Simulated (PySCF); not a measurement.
Gas-phase reaction: COS + O3 → SO2 + CO2

Method: PySCF energies plus ideal-gas RRHO corrections (1 bar). 'Table' is the NASA 1993 thermochemical table (part measured, part estimated). After a fit of one offset per element over all species, the range-separated, M06-2X, PBE0/def2-QZVP and CCSD(T)/def2-TZVPP enthalpies, where run, lie to one side of the table for O3 (+19 kJ/mol): a fault of the table's entry, another state or a shared error of the levels is possible; this was not checked at source. † marks an energy on the PBE0/def2-TZVP geometry and frequencies; other levels use their own. 6-31G* has spherical d functions here. All species are closed-shell singlets. B3LYP is the form with VWN-RPA correlation. Strong static correlation: O3.

B3LYP/def2-TZVP† gives ΔH°(298 K) = -679.9 kJ.

Problem. What does B3LYP/6-31G* give, and where does the table lie?

Solution. B3LYP/6-31G*: -592.7 kJ. Table: -693.7 kJ.
